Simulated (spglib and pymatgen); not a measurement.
Y(MnSn)₆ in P6/mmm

Space group P6/mmm (No. 191); a = 5.6876 Å, b = 5.6876 Å, c = 9.1731 Å, α = 90.00°, β = 90.00°, γ = 120.00°

```csv
atom,site,symmetry,x,y,z
Y,1a,6/mmm,0.0000,0.0000,0.0000
Mn,6i,2mm,0.5000,0.5000,0.2469
Sn,2d,-6m2,0.3333,0.6667,0.5000
Sn,2c,-6m2,0.3333,0.6667,0.0000
Sn,2e,6mm,0.0000,0.0000,0.3357
```

What layers does a cut along (101) meet, and what is the surface unit cell?

Surface mesh 5.688 Å × 10.793 Å, angle 105.3°, area 59.22 Å². The stacking repeats (up to a lateral shift) every 4.340 Å. Layers (atoms within 0.1 Å grouped), per mesh:

```tsv
layer	height (Å)	atoms	gap to next (Å)
1	0.01	Sn2	0.36
2	0.37	Mn3	0.37
3	0.73	Sn	0.72
4	1.46	Y	0.72
5	2.18	Sn	0.37
6	2.55	Mn3	0.36
7	2.91	Sn2	1.44
```

Coordinates from mp-22260 of the Materials Project (computed, not measured). By spglib and pymatgen, symprec 0.01 Å.
